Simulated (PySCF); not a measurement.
Gas-phase reaction: 3 GeF2 + 2 BrF ⇌ GeBr2 + 2 GeF4

Energies from PySCF, thermal terms from the rigid-rotor harmonic-oscillator model, ideal gas at 1 bar. † marks an energy on the PBE0/def2-TZVP geometry and frequencies. CCSD(T) freezes the core. All species are closed-shell singlets. Br, Ge: all electrons, no relativistic terms. CCSD(T) isn't extrapolated to the basis-set limit.

LDA/def2-TZVP† gives ΔH°(298 K) = -770 kJ.

Question: What do ωB97M-V/def2-TZVP†, CCSD(T)/def2-SVP†, M06-2X/def2-TZVP† give?

Answer: ωB97M-V/def2-TZVP†: -741 kJ; CCSD(T)/def2-SVP†: -831 kJ; M06-2X/def2-TZVP†: -861 kJ. For scale, ΔH°(298 K) is -770 kJ at this level, -741 kJ at ωB97M-V/def2-TZVP†, and runs from -901 to -186 kJ over the 20 levels computed.
